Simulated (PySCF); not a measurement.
Gas-phase reaction: SnHF3 + H2 → SnH3F + F2

Energies from PySCF, thermal terms from the rigid-rotor harmonic-oscillator model, ideal gas at 1 bar. † marks an energy on the PBE0/def2-TZVP geometry and frequencies; other levels use their own. MP2 and CCSD(T) freeze the core. All species are closed-shell singlets. B3LYP is the form with VWN-RPA correlation. Sn: scalar-relativistic def2 core potential, no spin-orbit coupling. SnHF3, SnH3F: computed as isolated molecules; such fragments, hydroxides, amides, oligomers or adducts are transient or little studied in the gas. MP2 isn't extrapolated to the basis-set limit. CCSD(T) isn't extrapolated to the basis-set limit.

```csv
level,"ΔH°(298 K), kJ"
B3LYP/def2-TZVP†,614
BLYP/def2-TZVP†,___
CCSD(T)/def2-SVP†,588
MP2/def2-SVP†,___
PBE/def2-SVP,559
ωB97X-V/def2-TZVP†,___
```

What belongs in the gaps?


- BLYP/def2-TZVP†, ΔH°(298 K), kJ: 601
- MP2/def2-SVP†, ΔH°(298 K), kJ: 634
- ωB97X-V/def2-TZVP†, ΔH°(298 K), kJ: 620
